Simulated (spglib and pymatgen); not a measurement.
```
CELL_PARAMETERS angstrom
      8.04265     0.00000     0.00000
     -4.02132     6.96514     0.00000
      0.00000     0.00000     5.52128
ATOMIC_POSITIONS crystal
  Zr 0.33333 0.66667 0.50000
  Zr 0.66667 0.33333 0.50000
  Zr 0.66667 0.33333 0.00000
  Zr 0.33333 0.66667 0.00000
  Zr 0.75700 0.00000 0.25000
  Zr 0.24300 0.00000 0.75000
  Zr 0.75700 0.75700 0.75000
  Zr 0.24300 0.24300 0.25000
  Zr 0.00000 0.75700 0.25000
  Zr 0.00000 0.24300 0.75000
  Ir 0.39737 0.00000 0.25000
  Ir 0.60263 0.00000 0.75000
  Ir 0.39737 0.39737 0.75000
  Ir 0.60263 0.60263 0.25000
  Ir 0.00000 0.39737 0.25000
  Ir 0.00000 0.60263 0.75000
```

Q: Give it as an XYZ file.

A: 
```xyz
16
Lattice="8.0426 0.0000 0.0000 -4.0213 6.9651 0.0000 0.0000 0.0000 5.5213" Properties=species:S:1:pos:R:3 pbc="T T T"
Zr     0.0000     4.6434     2.7606
Zr     4.0213     2.3217     2.7606
Zr     4.0213     2.3217     0.0000
Zr     0.0000     4.6434     0.0000
Zr     6.0883     0.0000     1.3803
Zr     1.9544     0.0000     4.1410
Zr     3.0441     5.2726     4.1410
Zr     0.9772     1.6925     1.3803
Zr    -3.0441     5.2726     1.3803
Zr    -0.9772     1.6925     4.1410
Ir     3.1959     0.0000     1.3803
Ir     4.8467     0.0000     4.1410
Ir     1.5980     2.7677     4.1410
Ir     2.4234     4.1974     1.3803
Ir    -1.5980     2.7677     1.3803
Ir    -2.4234     4.1974     4.1410
```

Coordinates from mp-1188697 of the Materials Project (computed, not measured). (spglib and pymatgen; tolerance 0.01 Å.)
